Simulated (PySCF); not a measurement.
Gas-phase reaction: SO₂ + O ⇌ SO₃

Computed with PySCF (xtb for GFN2) and rigid-rotor harmonic-oscillator thermochemistry at 1 bar. 'Table' is the NASA 1993 thermochemical table (part measured, part estimated). † marks an energy on the PBE0/def2-TZVP geometry and frequencies; other levels use their own. MP2 and CCSD(T) freeze the core. 6-31G* has spherical d functions here. Open shells (unrestricted): O (multiplicity 3, electronic degeneracy 9); the rest are closed-shell singlets. GFN2 has no spin-polarisation term. Spin-orbit splitting is ignored; it lowers the true energy and changes the entropy of O. B3LYP is the form with VWN-RPA correlation. MP2 isn't extrapolated to the basis-set limit; its ΔH°(298 K) is -269.7 kJ in def2-SVP and -370.8 kJ in def2-TZVPP. CCSD(T) isn't extrapolated to the basis-set limit; its ΔH°(298 K) is -229.1 kJ in def2-SVP and -324.5 kJ in def2-TZVPP. The harmonic model lacks anharmonicity and excited electronic states, which grow with temperature; levels with a mode under 35 cm⁻¹ are left out. Warning, large T1 diagnostic: SO₂ (CCSD(T)/def2-TZVPP†).

```csv
level,"ΔH°(298 K), kJ",minus table,"ΔG°(1400 K), kJ"
table,-348.1,-,-129.6
B3LYP/6-31G*,-282.8,65.3,-66.2
BLYP/def2-TZVP†,-346.9,1.2,-127.7
CCSD(T)/def2-TZVPP†,-324.5,23.6,-105.3
GFN2-xTB,-688.9,-340.8,-474.3
HF/6-31G*,-63.7,284.4,157.1
M06-2X/def2-TZVP†,-346.4,1.7,-127.2
MP2/def2-SVP†,-269.7,78.4,-50.5
PBE0/def2-SVP†,-296.5,51.6,-77.3
PBE0/def2-TZVP,-356.2,-8.1,-137.0
ωB97M-V/def2-TZVP†,-346.8,1.3,-127.6
ωB97X-V/def2-TZVP†,-354.5,-6.4,-135.3
```
